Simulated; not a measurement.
We look at the energy of the reaction as written. Reaction: cell B + 2 cell C → cell A. A negative value means that the right-hand side lies lower.

Cell A: a slab of composition Mo7S12 built on MoS2 (R3m) (0001), with 9 atoms on that crystal's sites, 19 atoms, hexagonal cell of 5.46 Å (25.8 Å²), symmetry P-31m, 9.7 Å thick under 15 Å of vacuum, in-plane vectors held at the crystal's; planes from bottom to top: S3 | Mo3 | S3 | Mo | S3 | Mo3 | S3; the host is a cell from a database of computed structures that this text hasn't matched to a measured one; partly filled levels (a metallic host or states in the gap) with PBE; spin state with PBE: run without spin, k-point mesh 6×6×1.
```xyz
19
Lattice="5.4614 0.0000 0.0000 2.7307 4.7297 0.0000 0.0000 0.0000 24.6865" Properties=species:S:1:pos:R:3 pbc="T T T"
Mo     0.9227     1.5982     9.0462
S      1.7955     0.0000     7.4842
S      1.7519     0.0000    10.6487
Mo     1.8455     0.0000    15.6403
S      0.8977     1.5549    17.2023
S      0.8760     1.5172    14.0378
Mo     3.6534     3.1315     9.0462
S      4.5636     1.5549     7.4842
S      4.5854     1.5172    10.6487
Mo     4.5386     1.5982    15.6403
S      3.6284     3.1747    17.2023
S      3.6066     3.2125    14.0378
Mo     3.6159     0.0000     9.0462
S      1.8329     3.1747     7.4842
S      1.8547     3.2125    10.6487
Mo     1.8079     3.1315    15.6403
S      3.6659     0.0000    17.2023
S      3.7095     0.0000    14.0378
Mo     0.0000     0.0000    12.3432
```

Cell B: a stack of composition Mo3S4 on the in-plane vectors of MoS2 (R3m) (0001), but not a cut of that crystal, 7 atoms, hexagonal cell of 3.15 Å (8.6 Å²), symmetry P-3m1, 10.1 Å thick under 15 Å of vacuum, so it may be strained; planes from bottom to top: S | Mo | S | Mo | S | Mo | S; a model cell; partly filled levels (a metallic host or states in the gap) with PBE; spin state with PBE: run without spin, k-point mesh 11×11×1.
```yaml
crystal:
  lattice:
    - [3.15313, 0.00000, 0.00000]
    - [-1.57656, 2.73069, 0.00000]
    - [0.00000, 0.00000, 24.68649]
  atoms:
    - { symbol: Mo, position: [0.33333, 0.66667, 0.35734] }
    - { symbol: S, position: [0.66667, 0.33333, 0.29558] }
    - { symbol: S, position: [0.66667, 0.33333, 0.43015] }
    - { symbol: Mo, position: [0.66667, 0.33333, 0.64266] }
    - { symbol: S, position: [0.33333, 0.66667, 0.70442] }
    - { symbol: S, position: [0.33333, 0.66667, 0.56985] }
    - { symbol: Mo, position: [0.00000, 0.00000, 0.50000] }
```

Cell C: a slab of composition Mo2S4 built on MoS2 (R3m) (0001), with 5 atoms on that crystal's sites, 6 atoms, hexagonal cell of 3.15 Å (8.6 Å²), symmetry P-3m1, 9.2 Å thick under 15 Å of vacuum, in-plane vectors held at the crystal's; planes from bottom to top: (S | Mo | S) × 2; the host is a cell from a database of computed structures that this text hasn't matched to a measured one; spin state with PBE: run without spin, k-point mesh 11×11×1.
```
CELL_PARAMETERS angstrom
      3.15313     0.00000     0.00000
     -1.57656     2.73069     0.00000
      0.00000     0.00000    24.68649
ATOMIC_POSITIONS crystal
  Mo 0.33333 0.66667 0.37731
  S  0.66667 0.33333 0.31384
  S  0.66667 0.33333 0.44072
  Mo 0.66667 0.33333 0.62269
  S  0.33333 0.66667 0.68616
  S  0.33333 0.66667 0.55928
```

Computed with an electronic-structure code (plane waves, PAW), the program's default PAW set, cutoff 420 eV, 500 eV for r2SCAN. The structures are at rest with PBE+D3(BJ), within the held lattices; other levels are single points on them. HSE06 runs on coarser k-point meshes, mended by the PBE difference between the two meshes. Some cells are metallic or hold partly filled levels, where a hybrid on a coarse mesh is less sure. Neutral cells; Fermi-Dirac smearing of at most 0.05 eV in the solids, energies taken to zero width. The lattices are those relaxed with PBE+D3(BJ) or held as stated, so at other levels the solids can be strained, which adds to the spread. A dispersion term (D3(BJ), or D4 for r2SCAN) was computed beside these levels and is taken off wherever the name lacks it. Static lattices, no vibrational contributions. The structures are the rest points that the relaxations reached, not proven lowest. No Hubbard U is applied. No correction for cell size. The state moves with the level: A is free of partly filled levels with HSE06 but metallic or partly filled with PBE. The cells' k-point meshes differ in density, so the last digit is unsettled. Cell B has symmetry P-3m1 and got no random move, so less symmetric positions, which may lie lower, weren't tried. Cell C has symmetry P-3m1 and got no random move, so less symmetric positions, which may lie lower, weren't tried.

Question: What is the computed value (PBE)?

Answer: 1.43 eV, for cell B + 2 cell C → cell A.

Question: What do the other levels give, and how wide is the spread?

Answer: 
```csv
Level,value (eV),less PBE
PBE+D3(BJ),1.64,0.21
r2SCAN,1.34,-0.09
r2SCAN+D4,1.39,-0.04
HSE06,1.26,-0.17
```

The levels span 0.38 eV, from HSE06 (1.26) to PBE+D3(BJ) (1.64).

The program is a first-principles code.
